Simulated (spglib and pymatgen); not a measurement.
Eu(ZnSi)2 structure problem

```cif
data_Eu2Si4Zn4
_chemical_formula_sum 'Eu2 Zn4 Si4'
_space_group_name_H-M_alt 'I4/mmm'
_space_group_IT_number 139
_space_group_name_Hall '-I 4 2'
_cell_length_a 4.24090
_cell_length_b 4.24090
_cell_length_c 10.14592
_cell_angle_alpha 90.000
_cell_angle_beta 90.000
_cell_angle_gamma 90.000
loop_
_atom_site_label
_atom_site_type_symbol
_atom_site_symmetry_multiplicity
_atom_site_Wyckoff_symbol
_atom_site_fract_x
_atom_site_fract_y
_atom_site_fract_z
_atom_site_occupancy
Eu1 Eu 2 a 0.00000 0.00000 0.00000 1
Zn1 Zn 4 d 0.00000 0.50000 0.25000 1
Si1 Si 4 e 0.00000 0.00000 0.38350 1
```

Q: List the strongest reflections for Cu Kα1 radiation (λ = 1.54056 Å).

A: Simulated powder pattern, Cu Kα1, λ = 1.54056 Å (kinematic, ideal powder, no thermal factors, no anomalous dispersion; the 30 strongest lines at most, above 1 %, up to 2θ = 90°):

```
2θ (°)  I/Imax (%)    hkl
------  ----------  -----
22.71           37  (101)
29.77          3.7  (110)
33.87           41  (103)
34.72          100  (112)
35.36           15  (004)
42.60           38  (200)
48.81           10  (211)
49.77           16  (105)
55.50           20  (213)
56.52           15  (204)
61.83           12  (220)
63.06           14  (116)
66.76          2.0  (301)
67.55           13  (215)
68.34          2.6  (107)
72.40          4.4  (303)
72.90           22  (312)
73.28          6.8  (224)
74.80          3.4  (008)
82.49          2.3  (321)
83.22          3.6  (305)
83.96          3.0  (217)
87.79          5.5  (323)
```

Coordinates from mp-22133 of the Materials Project (computed, not measured). Worked out with spglib and pymatgen to 0.01 Å.
